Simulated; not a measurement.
Subject: the energy of the reaction as written. Reaction: Ti (hcp) + 2 Se (P3₁21) → cell A. A negative value means that the right-hand side lies lower.

Cell A: a layer of TiSe2 (CdI2 type, P-3m1), 3 atoms, hexagonal cell of 3.48 Å (10.5 Å²), symmetry P-3m1 within 0.02 Å, 3.1 Å thick under 16 Å of vacuum, in-plane vectors held at the crystal's; planes from bottom to top: Se | Ti | Se; all atoms within 0.5 Å of the crystal's sites, in a cell too small to show a reconstruction; partly filled levels (a metallic host or states in the gap) with PBE; spin state with PBE: run without spin, k-point mesh 10×10×1.
```
CELL_PARAMETERS angstrom
      3.48107     0.00000     0.00000
     -1.74054     3.01470     0.00000
      0.00000     0.00000    18.81343
ATOMIC_POSITIONS crystal
  Ti 0.00000 0.00000 0.50000
  Se 0.33333 0.66667 0.58319
  Se 0.66667 0.33333 0.41681
```

Reference: Ti (hcp, P6₃/mmc), 2 atoms in the cell; spin state with PBE: run without spin, k-point mesh 24×24×14 on the run's own vectors. Conventional cell: a = 2.887 Å, b = 2.887 Å, c = 4.577 Å, α = 90.00°, β = 90.00°, γ = 120.00°.

Reference: Se (P3₁21), 3 atoms in the cell, k-point mesh 12×12×8 on the run's own vectors. Conventional cell: a = 4.0658 Å, b = 4.0658 Å, c = 5.1300 Å, α = 90.00°, β = 90.00°, γ = 120.00°.

All numbers come from an electronic-structure code, plane waves with PAW, its PAW set soft_1, cutoff 420 eV, 500 eV for r2SCAN. The structures are at rest with PBE+D3(BJ), within the held lattices; other levels are single points on them. Neutral cells; Fermi-Dirac smearing of at most 0.10 eV in the solids, energies taken to zero width. The lattices are those relaxed with PBE+D3(BJ), so at other levels the solids can be strained, which adds to the spread. A dispersion term (D3(BJ), or D4 for r2SCAN) was computed beside these levels and is taken off wherever the name lacks it. No zero-point or thermal terms.

Problem. Estimate the value that PBE returns for this input.

Solution. -3.42 eV, for Ti (hcp) + 2 Se (P3₁21) → cell A.

Problem. List the value at the remaining levels and say how far they part.

Solution. 
```csv
Method,value (eV),less PBE
PBE+D3(BJ),-3.00,0.42
r2SCAN,-3.91,-0.49
r2SCAN+D4,-3.79,-0.37
```

The levels shown span 0.91 eV, from r2SCAN (-3.91) to PBE+D3(BJ) (-3.00).
